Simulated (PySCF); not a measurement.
Gas-phase reaction: GeH4 + GeCl4 ⇌ 2 GeCl2 + 2 H2

Method: PySCF energies plus ideal-gas RRHO corrections (1 bar). † marks an energy on the PBE0/def2-TZVP geometry and frequencies. MP2 and CCSD(T) freeze the core. All species are closed-shell singlets. B3LYP is the form with VWN-RPA correlation. Ge: all electrons, no relativistic terms. MP2 isn't extrapolated to the basis-set limit; its ΔH°(298 K) is 165.7 kJ in def2-SVP and 140.9 kJ in def2-TZVPP. CCSD(T) isn't extrapolated to the basis-set limit; its ΔH°(298 K) is 142.7 kJ in def2-SVP and 130.7 kJ in def2-TZVPP. The harmonic model lacks anharmonicity and excited electronic states, which grow with temperature; levels with a mode under 35 cm⁻¹ are left out.

ΔH° and ΔS° at 298 K: B3LYP/def2-TZVP† 38 kJ, 285 J/K; CCSD(T)/def2-SVP† 143 kJ, 285 J/K; CCSD(T)/def2-TZVPP† 131 kJ, 285 J/K; MP2/def2-SVP† 166 kJ, 285 J/K.

**Question.** With the heat capacities included, give log10 K (1 bar) at 800, 1000, 1400, 1800, 2500 K from B3LYP/def2-TZVP†, CCSD(T)/def2-SVP†, CCSD(T)/def2-TZVPP†, MP2/def2-SVP†.

**Answer.** 
| T (K) | B3LYP/def2-TZVP† | CCSD(T)/def2-SVP† | CCSD(T)/def2-TZVPP† | MP2/def2-SVP† |
|---|---|---|---|---|
| 800 | 12.6 | 5.8 | 6.6 | 4.3 |
| 1000 | 13.2 | 7.7 | 8.3 | 6.5 |
| 1400 | 13.7 | 9.8 | 10.2 | 8.9 |
| 1800 | 13.9 | 10.8 | 11.2 | 10.2 |
| 2500 | 13.9 | 11.8 | 12.0 | 11.3 |
